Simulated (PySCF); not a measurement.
A user runs PySCF on CuS (F-43m, 2 atoms in the cell) and asks whether the run is sound. The aim is a self-consistent single point with DFT PBESOL, Gaussian basis gth-dzvp-molopt-sr, GTH pseudopotentials gth-pbe, FFT density fitting with multigrid.

Cell that was meant: a = 3.5112 Å, b = 3.5112 Å, c = 3.5112 Å, α = 60.00°, β = 60.00°, γ = 60.00°.

Part of the input:

```python
cell.fractional = True
cell.unit = 'Angstrom'
cell.basis = 'gth-dzvp-molopt-sr'
cell.ke_cutoff = 150
cell.max_memory = 2000
cell.verbose = 4
cell.build()
```

The program printed (abridged):

```
pyscf/pbc/gto/cell.py:1403: UserWarning: Electron number 45 and spin 0 are not consistent in cell

   [... lines left out ...]
diis_start_cycle = 3
diis_space = 8
diis_damp = 0
SCF conv_tol = 1e-08
SCF conv_tol_grad = None
SCF max_cycles = 60

******** PBC SCF flags ********
N kpts = 8
Exchange divergence treatment (exxdiv) = ewald
    madelung (= occupied orbital energy shift) = 0.24430321301448785
    Total energy shift due to Ewald probe charge = -1/2 * Nelec*madelung = -5.49682229283
Smearing method = gauss
DF object = <pyscf.pbc.df.fft.FFTDF object>
Uniform grid, mesh = [39 39 39]
Set gradient conv threshold to 0.0001
nelec by numeric integration = 45.0000000000849
init E= -568.466454325438
    sigma = 0.00999582  Optimized mu = 0.9580229984  entropy = 0.289518520729
nelec by numeric integration = 44.99999999955951
    Total E(T) = -552.108920070291  Free energy = -552.111814045311  E0 = -552.110367057801
cycle= 1 E= -552.108920070291  delta_E= 16.4  |g|= 6.97  |ddm|=  958
    sigma = 0.00999582  Optimized mu = 0.778175876868  entropy = 0.291092253555
nelec by numeric integration = 44.99999999953662
    Total E(T) = -553.027350917035  Free energy = -553.030260622805  E0 = -553.02880576992
   [... lines left out ...]
    sigma = 0.00999582  Optimized mu = 0.801845706025  entropy = 0.214370744646
nelec by numeric integration = 44.999999999541195
    Total E(T) = -553.847589434219  Free energy = -553.849732245596  E0 = -553.848660839908
cycle= 13 E= -553.847589434219  delta_E= -2.57e-09  |g|= 2.07e-07  |ddm|= 0.000102
    sigma = 0.00999582  Optimized mu = 0.801845668018  entropy = 0.214370808448
nelec by numeric integration = 44.999999999541174
    Total E(T) = -553.847589433581  Free energy = -553.849732245595  E0 = -553.848660839588
Extra cycle  E= -553.847589433581  delta_E= 6.38e-10  |g|= 4.42e-07  |ddm|= 2.06e-05
converged SCF energy = -553.847589433581
electrons per cell = 45.000000
highest filled level = 0.798464 Ha, lowest empty level = 0.853004 Ha
```

Is anything amiss in this input, and did it matter?

The run is not sound. The fault is a pseudopotential basis without its pseudopotential. A valence basis has no core functions, so an all-electron run in it is meaningless. To fix it, name the pseudopotential. The run converged in 13 iterations without an error. The full log also holds: “pyscf/pbc/gto/cell.py:1403: UserWarning: Electron number 45 and spin 0 are not consistent in cell”.

The sound input it was made from differs as follows (other fixes are possible):
```diff
+cell.pseudo = 'gth-pbe'
```

With that input, the run converged in 11 iterations: free energy E − TS -1583.1355 eV; Fermi level (on the code's own zero) 9.33 eV (DFT PBESOL, Gaussian basis gth-dzvp-molopt-sr, GTH pseudopotentials gth-pbe, FFT density fitting with multigrid).

On the sound input: the starting cell was generated: these elements placed on a structure prototype, without a prior relaxation; it need not be a known phase or ordering of this composition. Spin polarisation is off; with an odd number of electrons in the cell that forces a metal, and a magnetic state may lie lower. Values carry the incompleteness of an atom-centred basis. The mesh is very coarse (it stands for a supercell whose shortest vector is 7 Å): a converged loop gives no converged values here.
